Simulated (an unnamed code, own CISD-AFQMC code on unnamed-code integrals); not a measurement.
BF, SMILES `[B]F` (lower singlet) (charge 0, multiplicity 1). This singlet lies 3.62 eV below the relaxed triplet at the level composite: frozen-core CCSD(T) with HF/cc-pV5Z and the correlation energy extrapolated as X^-3 from cc-pVQZ and cc-pV5Z, plus CCSDT(Q) minus CCSD(T) in cc-pVTZ // B3LYP-D3(BJ)/def2-TZVP (unnamed code).

Z-matrix (Å, degrees):
```
B
F 1 1.2649
```
Charge 0, spin multiplicity 1.

Frozen-core correlation energies in cc-pVTZ at a geometry from B3LYP-D3(BJ)/def2-TZVP, on an HF energy of -124.15578 Ha (<S^2> = 0.00). Wave-function levels are from the unnamed code, the walk from an own CISD-AFQMC code on the unnamed code integrals (time step 0.005/Ha, trial state from CCSD amplitudes, largest double 0.10).

| level | correlation energy (mHa) |
|---|---|
| MP2 | -322.8 |
| CCSD | -335.1 |
| CCSD(T) | -346.1 |
| CCSDT(Q) | -346.8 |

Question: What correlation energy does phaseless AFQMC give, and where does it lie among these levels?

Answer: -346.2 ± 0.2 mHa (one standard error). AFQMC minus each level: MP2 -23.4 mHa, CCSD -11.1 mHa, CCSD(T) -0.2 mHa, CCSDT(Q) +0.6 mHa.
